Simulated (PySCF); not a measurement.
Gas-phase reaction: GeH3Cl + H ⇌ GeH4 + Cl

Energies from PySCF, thermal terms from the rigid-rotor harmonic-oscillator model, ideal gas at 1 bar. † marks an energy on the PBE0/def2-TZVP geometry and frequencies; other levels use their own. 6-31G* has spherical d functions here. Open shells (unrestricted): H (multiplicity 2), Cl (multiplicity 2, electronic degeneracy 6); the rest are closed-shell singlets. Spin-orbit splitting is ignored; it lowers the true energy and changes the entropy of Cl. B3LYP is the form with VWN-RPA correlation. Ge: all electrons, no relativistic terms. The harmonic model lacks anharmonicity and excited electronic states, which grow with temperature; levels with a mode under 35 cm⁻¹ are left out.

| level | ΔE electronic, kJ | ΔH°(298 K), kJ | ΔS°(298 K), J/K | ΔG°(2000 K), kJ |
|---|---|---|---|---|
| B3LYP/6-31G* | 17 | 29 | 6 | 33 |
| PBE/def2-TZVP† | 53 | 66 | 7 | 68 |
| PBE0/def2-QZVP† | 47 | 60 | 7 | 62 |
| LDA/def2-TZVP† | 69 | 81 | 7 | 84 |
| ωB97M-V/def2-TZVP† | 45 | 57 | 7 | 59 |
ΔH° is lowest at B3LYP/6-31G* and highest at LDA/def2-TZVP†. No reference value is set beside these.
